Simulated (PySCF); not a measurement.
Gas-phase reaction: 3 B₂O₃ + B₃O₃H₃ ⇌ 6 BO + 3 HBO₂

Computed with PySCF and rigid-rotor harmonic-oscillator thermochemistry at 1 bar. The comparison is the NASA 1993 polynomial table, which mixes measured and estimated data. After a fit of one offset per element over all species, the range-separated, M06-2X, PBE0/def2-QZVP and CCSD(T)/def2-TZVPP enthalpies, where run, lie to one side of the table for B₃O₃H₃ (+31 kJ/mol), BO (+18 kJ/mol): a fault of the table's entry, another state or a shared error of the levels is possible; this was not checked at source. † marks an energy on the PBE0/def2-TZVP geometry and frequencies. Open shells (unrestricted): BO (multiplicity 2); the rest are closed-shell singlets. The table's entry may be an old estimate for B₂O₃, B₃O₃H₃, BO, HBO₂ (not checked at source).

HF/def2-TZVP† gives ΔH°(298 K) = 1871.6 kJ.

Q: What does M06-2X/def2-TZVP† give, and where does the table lie?

A: M06-2X/def2-TZVP†: 2134.2 kJ. Table: 2043.5 kJ.
